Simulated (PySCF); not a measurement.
Gas-phase reaction: 3 Ga(CH3)3.NH3 + 4 C3H6 (propylene) = 3 Ga(CH3)2NH2 + 3 CH3C(CH3)2CH3

Computed with PySCF and rigid-rotor harmonic-oscillator thermochemistry at 1 bar. † marks an energy on the PBE0/def2-TZVP geometry and frequencies; other levels use their own. 6-31G* has spherical d functions here. All species are closed-shell singlets. Ga: all electrons, no relativistic terms. Adducts (Ga(CH3)3.NH3) have no counterpoise correction, and HF, PBE, BLYP, B3LYP and PBE0 lack dispersion. Ga(CH3)2NH2: computed as isolated molecules; such fragments, hydroxides, amides, oligomers or adducts are transient or little studied in the gas.

PBE0/def2-SVP† gives ΔH°(298 K) = -395 kJ.

Problem. What do PBE/def2-TZVP†, r2SCAN/def2-TZVP†, HF/6-31G* give?

Solution. PBE/def2-TZVP†: -339 kJ; r2SCAN/def2-TZVP†: -362 kJ; HF/6-31G*: -349 kJ. For scale, ΔH°(298 K) is -395 kJ at this level, -364 kJ at ωB97M-V/def2-TZVP†, and runs from -459 to -256 kJ over the 17 levels computed.
